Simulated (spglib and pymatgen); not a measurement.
Simulated powder pattern, Fe Kα, λ = 1.93735 Å (kinematic, ideal powder, no thermal factors, no anomalous dispersion; the 14 strongest lines at most, above 1 %, up to 2θ = 90°):

| 2θ (°) | I/Imax (%) |
|---|---|
| 15.26 | 11 |
| 27.51 | 15 |
| 30.80 | 17 |
| 31.61 | 100 |
| 41.77 | 30 |
| 48.65 | 33 |
| 55.29 | 25 |
| 58.69 | 18 |
| 59.18 | 17 |
| 66.01 | 6.1 |
| 76.69 | 7.9 |
| 80.04 | 12 |
| 84.47 | 6.0 |
| 86.15 | 6.3 |

### Question
Which structure gives this pattern?
A) KNa(BH4)2, R3, hexagonal axes (No. 146), a = b = 4.5575 Å, c = 22.2554 Å, α = β = 90.00°, γ = 120.00°
B) KNa(BH4)2, R-3, hexagonal axes (No. 148), a = b = 4.5312 Å, c = 22.2249 Å, α = β = 90.00°, γ = 120.00°
C) KNa(BH4)2, R-3m, hexagonal axes (No. 166), a = b = 4.5988 Å, c = 20.9687 Å, α = β = 90.00°, γ = 120.00°
D) KNa(BH4)2, P3m1 (No. 156), a = b = 4.7035 Å, c = 7.2944 Å, α = β = 90.00°, γ = 120.00°

### Answer
D, KNa(BH4)2, P3m1 (No. 156), a = b = 4.7035 Å, c = 7.2944 Å, α = β = 90.00°, γ = 120.00°

Other candidates: KNa(BH4)2, DFT-relaxed, Materials Project mp-23758; KNa(BH4)2, DFT-relaxed, Materials Project mp-568428; KNa(BH4)2, DFT-relaxed, Materials Project mp-568439.

The structure is the DFT-relaxed one (GGA, GGA+U or r2SCAN) of Materials Project entry mp-571414. Worked out with spglib and pymatgen to 0.01 Å.
